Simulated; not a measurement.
Output of an unnamed-code run (abridged):

```
WARN dft: RAYON_NUM_THREADS=1 ignored (pool sized by the plan → 1); use --threads N
Pseudopotentials: kind: paw
Pseudopotential: Ca, paw, valence charge 10
Pseudopotential: Mg, paw, valence charge 10
Pseudopotential: V, paw, valence charge 13
Crystal: 8 atoms, lattice volume = 190.666 Å³
Basis set: ecut = 420 eV, 3721 PW (Γ), exchange–correlation on 72×90×90 points (8 copies of the dense FFT grid, shifted against one another)
Bands: 51, of which v1, the nominal top of the filled ones, is band 42 counted from 1 (41 counted from 0)
Symmetry: 1 space group operations
Space group: P1 (ITA 1), of the structure as read, at distance tolerance 5.8e-5 Å
Magnetic group: BNS 1.1 (UNI 1), of the structure as read, at distance tolerance 5.8e-5 Å
k-points: 18 of 36 (time reversal used)
PAW frozen core: Ca, regenerated for the run's functional, and the local potential with it
PAW frozen core: Mg, regenerated for the run's functional, and the local potential with it
PAW frozen core: V, regenerated for the run's functional, and the local potential with it
Initial density: superposition of atomic densities (chi_scale 0.1, normalization cell)
Starting moments: Σ|m| = 2 μB on 1 of 8 sites
Initial wavefunctions: pseudopotential atomic-orbital guess
Eigensolver: davidson
Functional: x = pbesol(κ = 0.804, μ = 0.12345679012345678), c = pbesol(β = 0.046)
SCF iter   1: F=—  HF=-16149.785291 eV  |F-HF|=—  |Δ(HF+E_count)|=         —  Δρ=2.36e-2 (↑2.36e-2 ↓1.27e-2)  dr2=3.88e0  dr2_m=4.02e-1  M=2.962 μB ∫|m|=3.325 μB  β_m=0.30  ethr=3.10e-3  ⟨swp⟩=9.0  Hψ=8328  notcnv=0
Mixer restart at iter 1: flushing history
all-band conjugate gradients solve this SCF's bands
preconditioner: auto → Kerker (q_TF=auto, 2.375 Å⁻¹)
spin=Collinear: Kerker preconditioning applied to the charge; magnetization (m = ρ↑ − ρ↓) channel mixes plain (no charge-response kernel on spin).
SCF iter   2: F=—  HF=-16149.857677 eV  |F-HF|=—  |Δ(HF+E_count)|=   7.24e-2  Δρ=1.87e-2 (↑1.87e-2 ↓9.87e-3)  dr2=2.58e0  dr2_m=2.49e-1  M=3.113 μB ∫|m|=3.505 μB  β_m=0.60  ethr=3.10e-3  ⟨swp⟩=2.0  Hψ=2322  notcnv=0  defer=33
   [... lines left out ...]
SCF iter  14: F=—  HF=-16149.519165 eV  |F-HF|=—  |Δ(HF+E_count)|=   8.92e-5  S|Δr|=    0.00e0  Δρ=2.18e-5 (↑2.18e-5 ↓1.26e-5)  dr2=3.06e-6  dr2_m=2.66e-7  M=3.658 μB ∫|m|=4.206 μB  β_m=0.76  ethr=7.71e-9  ⟨swp⟩=3.0  Hψ=3491  notcnv=0  defer=40
SCF iter  15: F=—  HF=-16149.519165 eV  |F-HF|=—  |Δ(HF+E_count)|=   2.43e-7  S|Δr|=    0.00e0  Δρ=9.45e-6 (↑9.45e-6 ↓5.17e-6)  dr2=6.54e-7  dr2_m=4.36e-8  M=3.658 μB ∫|m|=4.207 μB  β_m=0.88  ethr=3.69e-9  ⟨swp⟩=2.0  Hψ=2134  notcnv=0  defer=40
SCF iter  16: F=—  HF=-16149.519165 eV  |F-HF|=—  |Δ(HF+E_count)|=   2.66e-8  S|Δr|=    0.00e0  Δρ=5.26e-6 (↑5.26e-6 ↓1.09e-6)  dr2=1.05e-7  dr2_m=9.74e-9  M=3.659 μB ∫|m|=4.207 μB  β_m=0.94  ethr=7.88e-10  ⟨swp⟩=2.0  Hψ=2244  notcnv=0  defer=40
SCF iter  17: F=-16149.519165 eV  HF=-16149.519165 eV  |F-HF|=5.91e-9  |Δ(HF+E_count)|=   5.59e-9  S|Δr|=    0.00e0  Δρ=1.41e-6 (↑1.41e-6 ↓2.84e-7)  dr2=6.81e-9  dr2_m=8.79e-10  M=3.658 μB ∫|m|=4.207 μB  ethr=1.20e-10  ⟨swp⟩=8.7  Hψ=6207  notcnv=0
SCF 1 converged in 17 iterations: F = -16149.519165 eV  dr2 = 6.81e-9
Stability not checked (fill_not_monotonic)
SCF converged after 17 iterations
Magnetization: 3.6584 μB (43.3292 up, 39.6708 down)
Absolute magnetization: 4.2077 μB (∫|ρ↑−ρ↓|, with the PAW one-centre terms)
Spin contamination: 0.3343 ħ² per cell (⟨S²⟩ above its minimum at these occupations)
Per-site moments (μB) at R_I (Å): [(0.053304983867012413, 1.287099435454175), (-0.007272886787378988, 1.2723618563964774), (-0.007541907765577508, 1.2661674423309768), (0.016455324181607393, 1.269888808304854), (0.01755314899542493, [...]
Free energy (F): -16149.519165 eV
Harris-Foulkes:  -16149.519165 eV  (|F-HF|=5.91e-9)
Internal energy: -16149.527767 eV  (E = F + TS)
E sigma→0 (E₀):  -16149.521316 eV
Entropy (-TS):   0.008602 eV (1.075 meV/atom)
Fermi energy:    6.165735 eV
Step filling:    the computed levels leave a gap of 0.0287 eV = 0.1 smearing widths
--- Per-component energies (eV) ---
  E_band       = -2525.117318
  E_kinetic    = 962.343059
  E_local      = -12530.273855  (includes V_loc(G=0)·N_el)
  E_nonlocal   = 1355.537067
  E_hartree    = 4365.421541
  E_xc         = -391.503577
  E_vxc        = -498.253545  (∫ρ·V_xc dr)
  E_paw        = -3686.189592  (= ΣΔE_a)
  E_vpaw       = -545.316494  (= ΣTr[D̂ρ^β])
  E_aug_tail   = 0.000130  (compensation charges beyond the density's cutoff)
  E_ewald      = -6225.484187
  E_core_change = 0.621648  (= ΣΔE_core)
  E_smearing   = 0.008602  (= −TS)
  E_closure    = -0.000000  (closes the sum)
  Σ components = -16149.519165   (vs F -16149.519165, Δ=0.00e0)
--- Forces (eV/Å), atoms counted from 1 ---
  atom   1  Ca     0.23592692    -0.03956318    -0.17372007
  atom   2  Mg    -0.02580503    -0.04941395     0.20923700
   [... lines left out ...]
  max |Σ_I F_I| component: 5.45e-6 eV/Å
--- Stress (GPa, compression-positive) ---
       -1.381249      -0.310389      -0.069400
       -0.310389      -0.388971       0.149701
       -0.069400       0.149701      -0.746249
  P = ⅓ Tr σ = -0.8388 GPa (-8.388 kbar)
  The stress holds the Pulay correction. Without it, at fixed plane waves, as pw.x and ABINIT print it: P = -0.8467 GPa
--- Band table (eV; the first three rows and the last of 36) ---
  k-point 0 ↑: bands = ["-69.4681", "-69.4651", "-69.2726", "-69.2708", "-69.1906", "-69.1882", "-58.3781", "-36.4228", "-36.4102", "-36.4082", "-36.4070", "-36.4052", "-36.4007", "-36.2355", "-36.2260", "-36.2158", "-36.2131", "-36.1998", [...]
  k-point 1 ↑: bands = ["-69.4681", "-69.4651", "-69.2726", "-69.2709", "-69.1906", "-69.1882", "-58.3781", "-36.4207", "-36.4101", "-36.4079", "-36.4074", "-36.4070", "-36.4007", "-36.2331", "-36.2282", "-36.2158", "-36.2131", "-36.1987", [...]
  k-point 2 ↑: bands = ["-69.4681", "-69.4651", "-69.2726", "-69.2709", "-69.1906", "-69.1882", "-58.3781", "-36.4208", "-36.4102", "-36.4080", "-36.4075", "-36.4070", "-36.4007", "-36.2330", "-36.2282", "-36.2158", "-36.2131", "-36.1988", [...]
  k-point 17 ↓: bands = ["-69.4684", "-69.4658", "-69.2762", "-69.2744", "-69.1902", "-69.1877", "-55.7534", "-36.4278", "-36.4116", "-36.4093", "-36.4075", "-36.4065", "-36.3966", "-36.2441", "-36.2344", "-36.2235", "-36.2207", "-36.1959", [...]
```

The structure:

```
CELL_PARAMETERS angstrom
      5.22393     0.00000     0.00000
      0.00000     3.26148     5.59541
      0.00000    -3.26148     5.59541
ATOMIC_POSITIONS crystal
  Ca 0.49738 0.83963 0.83221
  Mg 0.49561 0.82706 0.32931
  Mg 0.48781 0.33488 0.82912
  Mg 0.99533 0.65743 0.17963
  Mg 0.02516 0.17809 0.64802
  Mg 0.99809 0.65082 0.66631
  Mg 0.98893 0.16669 0.17458
  V  0.51169 0.34541 0.34083
```
Moments meant for the start (each program seeds them in its own way; μB, in the order of the atoms Ca Mg Mg Mg Mg Mg Mg V): 0.0 0.0 0.0 0.0 0.0 0.0 0.0 2.0.

Problem. Reconstruct the input of this run.

Solution. Other spellings and defaults could give the same log, and not every line can be read from it. The input that was run (DFT, PBEsol, plane waves, PAW files made with PBE):

Input for the unnamed code:
```yaml
crystal:
  lattice:
    - [5.22393000, 0.00000000, 0.00000000]
    - [0.00000000, 3.26148500, 5.59540500]
    - [0.00000000, -3.26148500, 5.59540500]
  atoms:
    - { symbol: Ca, position: [0.49737600, 0.83963100, 0.83220900] }
    - { symbol: Mg, position: [0.49561300, 0.82706300, 0.32931300] }
    - { symbol: Mg, position: [0.48780800, 0.33488400, 0.82911700] }
    - { symbol: Mg, position: [-0.00467000, 0.65742800, 0.17962900] }
    - { symbol: Mg, position: [0.02516300, 0.17808800, 0.64802300] }
    - { symbol: Mg, position: [-0.00191300, 0.65081600, 0.66630800] }
    - { symbol: Mg, position: [-0.01107100, 0.16668700, 0.17458200] }
    - { symbol: V, position: [0.51169400, 0.34541200, 0.34082900], spin: 2.0 }
basis:
  ecutwfc: 420.0 eV
kpoints:
  mp_grid:
    grid: [4, 3, 3]
    shift: [0.5, 0.5, 0.5]
hamiltonian:
  xc: pbesol
  pseudopotentials:
    paw: { folder: ./paw }
    kind: paw
magnetization:
  spin_polarized: true
scf:
  occupations:
    method: methfessel_paxton
    width: 0.272 eV
output:
  forces: true
  eigenvalues: true
  stress: true
```

The starting cell comes from a database of computed structures (which also holds hypothetical and non-ambient phases and stackings), without a prior relaxation at this level. Its atoms were displaced at random from the sites of space group no. 38. With one magnetic atom in the cell only a parallel order is possible. The unnamed code's pressure includes its estimate of the finite-basis (Pulay) stress.

The unnamed code is a first-principles code.
